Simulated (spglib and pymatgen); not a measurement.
HfTaB$_{4}$ in P6/mmm

Space group P6/mmm (No. 191); a = b = 3.114 Å, c = 6.768 Å, α = β = 90.00°, γ = 120.00°

```json
[
 {"atom": "Hf", "site": "1a", "symmetry": "6/mmm", "x": "0.0000", "y": "0.0000", "z": "0.0000"},
 {"atom": "Ta", "site": "1b", "symmetry": "6/mmm", "x": "0.0000", "y": "0.0000", "z": "0.5000"},
 {"atom": "B", "site": "4h", "symmetry": "3m.", "x": "0.3333", "y": "0.6667", "z": "0.2556"}
]
```

Question: List all atoms of the conventional cell.

Answer: 6 atoms, in fractional coordinates:

```tsv
atom	x	y	z
Hf	0.0000	0.0000	0.0000
Ta	0.0000	0.0000	0.5000
B	0.3333	0.6667	0.2556
B	0.3333	0.6667	0.7444
B	0.6667	0.3333	0.2556
B	0.6667	0.3333	0.7444
```

Coordinates from mp-1224283 of the Materials Project (computed, not measured). Worked out with spglib and pymatgen to 0.01 Å.
